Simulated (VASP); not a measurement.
## ScAgTe2 with rev-vdW-DF2: from relaxation to properties

Aim: relax ScAgTe2, then compute properties on the relaxed cell. The steps: rough relaxation of the start cell, relaxing cell and atoms (rev-vdW-DF2), single point with fields (rev-vdW-DF2), band structure (rev-vdW-DF2), density of states (rev-vdW-DF2), independent-particle dielectric function (rev-vdW-DF2), band structure (rev-vdW-DF2 + SOC) and ionic relaxation at fixed cell (rev-vdW-DF2), changed input. The cell is invented: it takes the structure of a Materials Project entry for LuAgTe2 (space group 156 there), with some of its atoms replaced by other elements, volume scaled by an estimate. It may not be a known or stable phase.

Program: VASP 6.6.1. Level of theory: rev-vdW-DF2; plane waves and PAW (Te, Ag, Sc_sv), in the first sound run; inputs show where later runs differ. Results are calculated unless marked as measured.

### Step 1. The starting structure

Before any relaxation, the start is as follows. Symmetry: P3m1, No. 156, trigonal system. Conventional cell: a = 4.340 Å, b = 4.340 Å, c = 7.318 Å, α = 90.00°, β = 90.00°, γ = 120.00°. Te has 3 Ag at 2.82 Å and 3 Sc at 3.06 Å nearest. Te has 1 Ag at 2.70 Å and 3 Sc at 2.96 Å nearest. Nearest to Ag lie 4 Te at 2.70 to 2.82 Å. Nearest to Sc lie 6 Te at 2.96 to 3.06 Å. It derives from LuAgTe2. it takes the structure of a Materials Project entry for LuAgTe2 (space group 156 there), with some of its atoms replaced by other elements, volume scaled by an estimate. Farther neighbours and most contacts between anions are not listed.

As a file:

```cif
data_structure
_symmetry_space_group_name_H-M 'P 1'
_symmetry_Int_Tables_number 1
_cell_length_a 4.3400
_cell_length_b 4.3400
_cell_length_c 7.3179
_cell_angle_alpha 90.000
_cell_angle_beta 90.000
_cell_angle_gamma 120.000
_cell_volume 119.37
loop_
_atom_site_label
_atom_site_type_symbol
_atom_site_fract_x
_atom_site_fract_y
_atom_site_fract_z
_atom_site_occupancy
Te1 Te 0.66667 0.33333 0.82716 1
Te2 Te 0.33333 0.66667 0.37293 1
Ag3 Ag 0.33333 0.66667 0.00420 1
Sc4 Sc 0.00000 0.00000 0.58811 1
```

### Step 2. Rough relaxation of the start cell

The start is only an estimate, so a cheap relaxation brings it near a minimum before any careful run. rev-vdW-DF2 revises the exchange of vdW-DF2 for solids. LUSE_VDW switches on a nonlocal correlation term for dispersion.

Contents of INCAR:

```
SYSTEM = ScAgTe2
PREC = Normal
ENCUT = 400
EDIFF = 1E-05
NELM = 60
ISMEAR = 0
SIGMA = 0.05
LREAL = .FALSE.
ALGO = Fast
GGA = MK
AGGAC = 0
LUSE_VDW = .TRUE.
PARAM1 = 0.1234
PARAM2 = 0.711357
ZAB_VDW = -1.8867
LASPH = .TRUE.
NBANDS = 23
LORBIT = 11
LWAVE = .FALSE.
LCHARG = .FALSE.
KPAR = 2
IBRION = 2
NSW = 40
ISIF = 3
EDIFFG = -0.04
```

Contents of POSCAR:

```
ScAgTe2
1.0
    4.3400180000      0.0000000000      0.0000000000
   -2.1700090000      3.7585660000      0.0000000000
    0.0000000000      0.0000000000      7.3178520000
Te Ag Sc
2 1 1
Direct
    0.6666666700      0.3333333300      0.8271619000
    0.3333333300      0.6666666700      0.3729306400
    0.3333333300      0.6666666700      0.0041999500
    0.0000000000      0.0000000000      0.5881085000
```

Contents of KPOINTS:

```
Automatic mesh
0
Gamma
4 4 3
0 0 0
```

Potentials, in the order of the species: Te, Ag and Sc_sv (PBE family, release 64).

Launch:

```
mpirun -np 2 vasp_std
```

The program printed:

```text
[banner, memory and clock lines left out]
running    2 mpi-ranks, on    1 nodes
 distrk:  each k-point on    1 cores,    2 groups
 distr:  one band on    1 cores,    1 groups

 POSCAR found type information on POSCAR TeAgSc
 POSCAR found :  3 types and       4 ions
|                                                                             |
|               ----> ADVICE to this user running VASP <----                  |
|                                                                             |
|     You have switched on vdW-DFT.                                           |
|     This routine was written and supplied by Jiri Klimes. We recommend      |
|     that you carefully read and cite the following publications:            |
|       J. Klimes, D.R. Bowler, A. Michelides                                 |
|          J. Phys.: Cond Matt. 22 022201 (2010)                              |
|       J. Klimes, D.R. Bowler, A. Michelides                                 |
|          Phys. Rev. B. 83, 195131 (2011)                                    |
|     and references therein.                                                 |
|                                                                             |

|                                                                             |
|               ----> ADVICE to this user running VASP <----                  |
|                                                                             |
|     You enforced a specific xc type in the INCAR file but a different       |
|     [... a line on the potential file left out ...]
|     I HOPE YOU KNOW WHAT YOU ARE DOING!                                     |
|                                                                             |

 LDA part: xc-table for (Slater+PW92), standard interpolation
 POSCAR, INCAR and KPOINTS ok, starting setup
 FFT: planning ... GRIDC
 FFT: planning ... GRID_SOFT
 FFT: planning ... GRID
 WAVECAR not read
 entering main loop
       N       E                     dE             d eps       ncg     rms          rms(c)
DAV:   1     0.266085939188E+03    0.26609E+03   -0.13385E+04   430   0.108E+03
DAV:   2     0.108513714913E+02   -0.25523E+03   -0.24663E+03   430   0.333E+02
DAV:   3    -0.111832258237E+02   -0.22035E+02   -0.21705E+02   589   0.903E+01
DAV:   4    -0.119733153215E+02   -0.79009E+00   -0.78828E+00   586   0.195E+01
DAV:   5    -0.119987203405E+02   -0.25405E-01   -0.25398E-01   553   0.301E+00    0.867E+00
RMM:   6    -0.980497944431E+01    0.21937E+01   -0.61500E+00   493   0.183E+01    0.447E+00
RMM:   7    -0.986756420339E+01   -0.62585E-01   -0.16079E+00   528   0.607E+00    0.265E+00
RMM:   8    -0.985709943611E+01    0.10465E-01   -0.26068E-01   480   0.448E+00    0.173E+00
RMM:   9    -0.982396269045E+01    0.33137E-01   -0.64524E-02   491   0.238E+00    0.258E-01
RMM:  10    -0.982557879308E+01   -0.16161E-02   -0.29368E-02   507   0.935E-01    0.198E-01
RMM:  11    -0.982557320450E+01    0.55886E-05   -0.41213E-03   545   0.409E-01    0.170E-01
RMM:  12    -0.982534883560E+01    0.22437E-03   -0.14362E-03   500   0.328E-01    0.369E-02
RMM:  13    -0.982537772643E+01   -0.28891E-04   -0.32702E-04   467   0.118E-01    0.191E-02
RMM:  14    -0.982538036315E+01   -0.26367E-05   -0.61101E-05   339   0.663E-02
   1 F= -.98253804E+01 E0= -.98253804E+01  d E =-.982538E+01
 curvature:   0.00 expect dE= 0.000E+00 dE for cont linesearch  0.000E+00
 trial: gam= 0.00000 g(F)=  0.183E-01 g(S)=  0.607E-01 ort = 0.000E+00 (trialstep = 0.100E+01)
 search vector abs. value=  0.790E-01
 bond charge predicted
       N       E                     dE             d eps       ncg     rms          rms(c)
DAV:   1    -0.104898691558E+02   -0.66449E+00   -0.14792E+01   487   0.404E+01    0.546E+00
RMM:   2    -0.989170728166E+01    0.59816E+00   -0.19436E+00   439   0.120E+01    0.153E+00
RMM:   3    -0.987017809830E+01    0.21529E-01   -0.56417E-01   522   0.579E+00    0.157E+00
RMM:   4    -0.986057150401E+01    0.96066E-02   -0.59816E-02   470   0.192E+00    0.874E-01
RMM:   5    -0.985693338343E+01    0.36381E-02   -0.35719E-02   481   0.113E+00    0.252E-01
RMM:   6    -0.985635907798E+01    0.57431E-03   -0.10106E-02   506   0.767E-01    0.246E-01
RMM:   7    -0.985669142662E+01   -0.33235E-03   -0.25588E-03   483   0.319E-01    0.183E-01
RMM:   8    -0.985636815290E+01    0.32327E-03   -0.13935E-03   456   0.280E-01    0.378E-02
RMM:   9    -0.985641025293E+01   -0.42100E-04   -0.63073E-04   446   0.170E-01    0.509E-02
RMM:  10    -0.985638097476E+01    0.29278E-04   -0.12769E-04   359   0.993E-02    0.888E-03
RMM:  11    -0.985638295561E+01   -0.19808E-05   -0.19047E-05   285   0.438E-02
   2 F= -.98563830E+01 E0= -.98563830E+01  d E =-.310026E-01
[... from here on, the cycles between the ionic steps are left out ...]
   3 F= -.98581933E+01 E0= -.98581933E+01  d E =-.328130E-01
   4 F= -.98638282E+01 E0= -.98638282E+01  d E =-.563487E-02
   5 F= -.98671166E+01 E0= -.98671166E+01  d E =-.892324E-02
   6 F= -.98683704E+01 E0= -.98683704E+01  d E =-.125380E-02
   7 F= -.98685406E+01 E0= -.98685406E+01  d E =-.142400E-02
   8 F= -.98685689E+01 E0= -.98685689E+01  d E =-.145236E-02
   9 F= -.98685961E+01 E0= -.98685961E+01  d E =-.147954E-02
  10 F= -.98686056E+01 E0= -.98686056E+01  d E =-.148899E-02
  11 F= -.98686065E+01 E0= -.98686065E+01  d E =-.148996E-02
  12 F= -.98686086E+01 E0= -.98686086E+01  d E =-.149208E-02
 curvature:  -0.30 expect dE=-0.153E-03 dE for cont linesearch -0.704E-06
 trial: gam= 0.36370 g(F)=  0.155E-03 g(S)=  0.350E-03 ort =-0.634E-04 (trialstep = 0.144E+01)
 search vector abs. value=  0.687E-03
 bond charge predicted
       N       E                     dE             d eps       ncg     rms          rms(c)
DAV:   1    -0.986985933187E+01   -0.12511E-02   -0.27283E-01   435   0.554E+00    0.209E-01
RMM:   2    -0.986949290076E+01    0.36643E-03   -0.81931E-03   517   0.841E-01    0.108E-01
RMM:   3    -0.986930277093E+01    0.19013E-03   -0.13839E-03   502   0.338E-01    0.605E-02
RMM:   4    -0.986925084626E+01    0.51925E-04   -0.22142E-04   483   0.156E-01    0.282E-02
RMM:   5    -0.986924640342E+01    0.44428E-05   -0.38607E-05   312   0.717E-02
  13 F= -.98692464E+01 E0= -.98692464E+01  d E =-.637754E-03
 trial-energy change:   -0.000638  1 .order   -0.000583   -0.000693   -0.000473
 step:   2.3433(harm=  4.5407)  dis= 0.00875  next Energy=    -9.869409 (dE=-0.800E-03)
 reached required accuracy - stopping structural energy minimisation
```

Elapsed: 3.2 min, on 2 MPI ranks of Intel Xeon Platinum 8488C (Sapphire Rapids), shared host; peak memory 0.63 GiB.

Lines that name or quote the potential files are left out of all logs, and their timing lines are given in words.

Parts of OUTCAR (step 2):

```text
ion  position               nearest neighbor table
   1  0.667  0.333  0.827-   3 2.82   3 2.82   3 2.82   4 3.06   4 3.06   4 3.06
   2  0.333  0.667  0.373-   3 2.70   4 2.96   4 2.96   4 2.96
   3  0.333  0.667  0.004-   2 2.70   1 2.82   1 2.82   1 2.82
   4  0.000  0.000  0.588-   2 2.96   2 2.96   2 2.96   1 3.06   1 3.06   1 3.06

  LATTYP: Found a hexagonal cell.
 ALAT       =     4.3400180000
 C/A-ratio  =     1.6861340206

 Subroutine GETGRP returns: Found  6 space group operations
 (whereof  6 operations were pure point group operations)

The static configuration has the point symmetry C_3v.

 Found      9 irreducible k-points:

   k-points           NKPTS =      9   k-points in BZ     NKDIM =      9   number of bands    NBANDS=     23

   dimension x,y,z NGX =    24 NGY =   24 NGZ =   36
   dimension x,y,z NGXF=    48 NGYF=   48 NGZF=   72

   ENCUT  =  400.0 eV  29.40 Ry    5.42 a.u.   7.08  7.08 11.93*2*pi/ulx,y,z

   NELECT =      34.0000    total number of electrons

 k-points in reciprocal lattice and weights: Automatic mesh
   0.00000000  0.00000000  0.00000000       0.021
   0.25000000  0.00000000  0.00000000       0.125
   0.50000000  0.00000000  0.00000000       0.062
   0.25000000  0.25000000  0.00000000       0.125
   0.00000000  0.00000000  0.33333333       0.042
   0.25000000  0.00000000  0.33333333       0.125
   0.00000000  0.25000000  0.33333333       0.125
   0.50000000  0.00000000  0.33333333       0.125
   0.25000000  0.25000000  0.33333333       0.250

 average (electrostatic) potential at core
       1 -89.2117       2 -88.8171       3 -73.7537       4 -46.9035

 E-fermi :   5.3154

 k-point     1 :       0.0000    0.0000    0.0000
  band No.  band energies     occupation
    ...
     13       3.0483      2.00000
     14       3.0483      2.00000
     15       4.7318      2.00000
     16       5.0403      2.00000
     17       5.0403      2.00000
     18       5.9252      0.00000
     19       5.9252      0.00000
     20       5.9556      0.00000
     21       6.9258      0.00000
     22       7.7840      0.00000
    ...

 k-point     2 :       0.2500    0.0000    0.0000
  band No.  band energies     occupation
    ...
     13       1.9796      2.00000
     14       2.9249      2.00000
     15       3.0969      2.00000
     16       4.0973      2.00000
     17       4.4553      2.00000
     18       5.8432      0.00000
     19       6.2954      0.00000
     20       6.4461      0.00000
     21       7.2430      0.00000
     22       7.7988      0.00000
    ...

 k-point     3 :       0.5000    0.0000    0.0000
  band No.  band energies     occupation
    ...
     13       2.1946      2.00000
     14       2.4063      2.00000
     15       2.8346      2.00000
     16       3.1849      2.00000
     17       3.4670      2.00000
     18       5.7340      0.00000
     19       6.5218      0.00000
     20       6.5386      0.00000
     21       7.1618      0.00000
     22       8.0375      0.00000
    ...

Total vdW correction in eV:      6.4685514

  Total       -0.0654051     -0.0654051      0.0964596     -0.0000000      0.0000000      0.0000000
  in kB       -0.9050971     -0.9050971      1.3348398     -0.0000000      0.0000000      0.0000000
  external PRESSURE =      -0.1584515 kB  Pullay stress =       0.0000000 kB

  energy-cutoff  :      400.00
  volume of cell :      115.78
      direct lattice vectors                 reciprocal lattice vectors
     4.278828797 -0.000000000  0.000000000     0.233708813  0.134931841  0.000000000
    -2.139414399  3.705574589  0.000000000     0.000000000  0.269863681  0.000000000
     0.000000000 -0.000000000  7.302076259    -0.000000000 -0.000000000  0.136947351

 POSITION                                       TOTAL-FORCE (eV/Angst)
 -----------------------------------------------------------------------------------
      2.13941      1.23519      5.97329         0.000000     -0.000000      0.016539
     -0.00000      2.47038      2.75999        -0.000000      0.000000     -0.003735
     -0.00000      2.47038      0.05484         0.000000     -0.000000      0.013331
      0.00000     -0.00000      4.30014        -0.000000      0.000000     -0.026136
 -----------------------------------------------------------------------------------
    total drift:                                0.000010     -0.000004      0.000819

  FREE ENERGIE OF THE ION-ELECTRON SYSTEM (eV)
  ---------------------------------------------------
  free  energy   TOTEN  =        -9.8692464034 eV

  energy  without entropy=       -9.8692464034  energy(sigma->0) =       -9.86924640

Total vdW correction in eV:      6.4685929

 reached required accuracy - stopping structural energy minimisation

 total charge
# of ion       s       p       d       tot
------------------------------------------
    1        1.343   2.090   0.033   3.466
    2        1.346   2.092   0.023   3.461
    3        0.348   0.247   9.246   9.841
    4        2.179   6.122   0.982   9.282
--------------------------------------------------
tot          5.215  10.550  10.284  26.050

[... 3 further parts left out ...]
```

CONTCAR:

```
ScAgTe2
   1.00000000000000
     4.2788287974595791   -0.0000000000000000    0.0000000000000000
    -2.1394143987297896    3.7055745893973038    0.0000000000000000
     0.0000000000000000   -0.0000000000000000    7.3020762587741475
  Te              Ag              Sc
     2     1     1
Direct
     0.6666666699999979    0.3333333300000021    0.8180256039129795
     0.3333333300000021    0.6666666699999979    0.3779731826773812
     0.3333333300000021    0.6666666699999979    0.0075099512373326
     0.0000000000000000    0.0000000000000000    0.5888922521723039
```

The gap is read on the k-mesh alone, so it is an upper bound where the band edges lie off the mesh. This relaxation is a rough one on cheap settings, only to bring the start near its minimum. The PAW data sets were made with PBE, which is usual practice but a small mismatch for other functionals. The run keeps the 6 symmetry operations of its start, so it cannot find a distortion of lower symmetry.

Relaxation path:

```tsv
step	energy less that of the first step (eV)	largest force (eV/Å)	pressure (GPa)	volume (Å³)
1	0.0000	0.4672	-1.72	119.37
2	-0.0310	0.2599	0.78	113.91
3	-0.0328	0.2875	0.26	114.90
4	-0.0384	0.1923	0.18	115.24
5	-0.0417	0.1349	-0.04	115.78
6	-0.0430	0.0598	0.00	115.73
7	-0.0432	0.0422	0.02	115.71
8	-0.0432	0.0457	0.02	115.68
9	-0.0432	0.0540	0.04	115.70
10	-0.0432	0.0440	0.03	115.69
11	-0.0432	0.0441	0.04	115.69
12	-0.0432	0.0418	0.02	115.69
13	-0.0439	0.0261	-0.02	115.78
```

```tsv
conventional cell, symmetrised	before	after	change
a (Å)	4.340	4.279	-1.4 %
b (Å)	4.340	4.279	-1.4 %
c (Å)	7.318	7.302	-0.2 %
volume (Å³/atom)	29.84	28.94	-3.0 %
```

The atoms that moved most (Å, as changes of fractional coordinates times the final cell):

```tsv
atom	dx	dy	dz	length
Te1	0.000	0.000	-0.067	0.067
Te2	0.000	0.000	0.037	0.037
Ag3	0.000	0.000	0.024	0.024
Sc4	0.000	0.000	0.006	0.006
```

The relaxed structure:

```xyz
4
Lattice="4.2788 0.0000 0.0000 -2.1394 3.7056 0.0000 0.0000 0.0000 7.3021" Properties=species:S:1:pos:R:3 pbc="T T T"
Te    2.1394    1.2352    5.9733
Te    0.0000    2.4704    2.7600
Ag    0.0000    2.4704    0.0548
Sc    0.0000    0.0000    4.3001
```

A gap read on the k-mesh alone can miss the band edges.

Numbers from this step:

* electrons: 34
* bands: 23
* irreducible k-points: 9
* symmetry operations: 6
* free energy (TOTEN): -9.869 eV
* Fermi energy: 5.315 eV
* pressure: -0.01585 GPa
* metallic: no
* valence top at k: 0, 0, 0
* conduction bottom at k: 0.5, 0, 0.3333
* least direct gap at k: 0, 0, 0
* SCF cycles over all ionic steps: 76
* gap on the k-mesh: 0.5604 eV
* least direct gap on the k-mesh: 0.8849 eV

It ends with a largest force of 0.026 eV/Å and a pressure of -0.02 GPa.

(Continued in part 2 of 4.)

[Lines on the potential files, build, host, timing and source positions are cut from VASP's logs without a mark.]

[Logs are printed without paths, hosts, clocks, repeated set-up lines and the standing remarks that a program may print on its own settings, such as how far it seeks lower states.]

[Hosts, paths, dates, database ids (printed as entryN), source tags and the programs' standing remarks are cut or masked in the printed files.]

[A measured line is paired with the nearest computed mode of its activity, which favours agreement.]

[In band tables of VASP the shares of atoms and orbitals are scaled to a sum of 1 inside the atoms' spheres.]
